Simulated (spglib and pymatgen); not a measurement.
Film: YFe5, P6/mmm (No. 191), a = b = 5.1419 Å, c = 3.9168 Å, α = β = 90.00°, γ = 120.00°.

Substrate: Cu, Fm-3m (No. 225), a = b = c = 3.5774 Å, α = β = γ = 90.00°; face (111).

Task: How well do low-index faces of YFe5 match Cu (111)? Give a small common cell within about 3 % in length and 1 % in angle.

Result: This is not unique; one that fits is lattice matching after Zur and McGill, cells up to 250 Å², about 3 % in length and 1 % in angle, strain as put on the film; geometry alone, chemistry at the interface ignored.

```tsv
film face	film meshes	substrate meshes	area (Å²)	side 1 (Å)	side 2 (Å)	angle (°)	strain 1 (%)	strain 2 (%)
(001)	1	4	22.2	5.06	5.06	60.0	-1.6	-1.6
(100)	7	24	133.0	9.12	15.18	73.9	-2.7	-2.8
(110)	4	26	144.1	9.12	15.80	90.0	+2.4	+0.8
(101)	3	16	88.7	5.06	17.71	81.8	-1.6	-1.5
```

Cu: Structure: Materials Project mp-30, relaxed with DFT.

Structure: Materials Project mp-11385, relaxed with DFT. Worked out with spglib and pymatgen to 0.01 Å.
